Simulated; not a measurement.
Input (LC-wPBE/def2-TZVPD):

Input for the program:
```yaml
crystal:
  periodic: [false, false, false]
  atoms:
    - {symbol: Al, position_ang: [0.00000000, 0.00000000, 0.00000000]}
    - {symbol: H, position_ang: [0.00000000, 0.00000000, 1.54907605]}
    - {symbol: H, position_ang: [-0.00000000, -0.00000000, -1.54907605]}
basis:
  gaussian:
    orbitals: def2-TZVPD
hamiltonian:
  xc: {name: LC-wPBE}
total_charge: 1
output: {forces: true}
```

End of the output:

```
integrals: 0.01 GiB planned
366 factors; their error is unknown
integrals: 0.04 GiB planned
203 factors; integrals over basis functions are off by at most 6.7e-5 eV
mean field: 0.12 GiB planned
mean field evaluation 1: about -6617.9420 eV, gradient 7.7e0 eV
mean field evaluation 2: about -6618.1787 eV, gradient 1.4e0 eV
mean field evaluation 4: about -6618.1905 eV, gradient 4.1e-1 eV
mean field evaluation 8: about -6618.1890 eV, gradient 4.0e-3 eV
mean field -6618.18901037 eV, -243.2139601613 hartree, gradient 3.1e-5 eV, S^2 0.000000; 0 other end points of the search recorded, 0 dependent functions left out
the calculation of the forces begins
reference -6618.18901037 eV, -243.2139601615 hartree; 7, 7 occupied and 54, 54 virtual orbitals, 366 factors
Total energy: -6618.18901037 eV, -243.2139601615 hartree
Atom 0 at     0.000000     0.000000     0.000000 Å, force     0.000000     0.000000     0.000000 eV/Å
Atom 1 at     0.000000     0.000000     1.549076 Å, force    -0.000000    -0.000000    -0.069207 eV/Å
Atom 2 at    -0.000000    -0.000000    -1.549076 Å, force    -0.000000    -0.000000     0.069207 eV/Å
Dipole moment:     0.000000     0.000000    -0.000000 e Å
```
